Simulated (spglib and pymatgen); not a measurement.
## Cs structure problem

Space group C2/m (No. 12); a = 6.038 Å, b = 8.676 Å, c = 5.110 Å, α = γ = 90.00°, β = 120.26°

```
atom  site  symmetry       x       y       z
----  ----  --------  ------  ------  ------
Cs      2c       2/m  0.5000  0.5000  0.5000
```

Q: Which lines does a powder of this crystal give with Cu Kα radiation (λ = 1.54184 Å)?

A: Simulated powder pattern, Cu Kα, λ = 1.54184 Å (kinematic, ideal powder, no thermal factors, no anomalous dispersion; the 30 strongest lines at most, above 1 %, up to 2θ = 90°):

```csv
2θ (°),I/Imax (%),hkl
19.86,100,(110)
20.12,49,(001)
20.47,47,(020)
21.32,84,(-1 1 1)
28.86,40,(021)
29.74,18,(-2 0 1)
34.16,25,(111)
34.39,12,(200)
35.49,23,(130)
36.37,21,(-1 3 1)
36.38,21,(-2 2 1)
36.82,21,(-1 1 2)
37.88,9.5,(-2 0 2)
40.36,16,(220)
40.89,7.7,(002)
41.64,7.3,(040)
43.44,13,(-2 2 2)
45.48,11,(131)
46.15,11,(022)
46.66,10,(041)
46.68,10,(-3 1 1)
47.61,9.8,(-1 3 2)
48.77,9.1,(-3 1 2)
52.00,7.5,(-2 4 1)
53.35,6.9,(221)
53.67,6.8,(112)
53.78,6.8,(310)
55.07,6.3,(240)
55.84,6.0,(150)
55.96,6.0,(-3 3 1)
```

The structure is the DFT-relaxed one (GGA, GGA+U or r2SCAN) of Materials Project entry mp-1096915. (spglib and pymatgen; tolerance 0.01 Å.)
